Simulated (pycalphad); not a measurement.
## Effect of Cr content in Cu-Cr

Computed with pycalphad from the COST 507 light-alloy database (1999), at 1 atm. The database dates from 1999; later assessments differ in places, in temperatures and in the compounds included. Phase fractions are per mole of atoms.

Task: One of these alloys has its liquidus at 1399 K, its solidus at 1348 K, and holds FCC_A1 0.98, BCC_A2 0.02 at 975 K. Which?
A) Cu-3.879Cr (wt.%)
B) Cu-1.931Cr (wt.%)
C) Cu-0.4833Cr (wt.%)
D) Cu-1.445Cr (wt.%)

Result: B, Cu-1.931Cr (wt.%). The others: Cu-0.4833Cr (wt.%), liquidus 1355, solidus 1351; Cu-1.445Cr (wt.%), liquidus 1348, solidus 1348; Cu-3.879Cr (wt.%), liquidus 1536, solidus 1348

FCC_A1 is fcc; BCC_A2 is bcc.
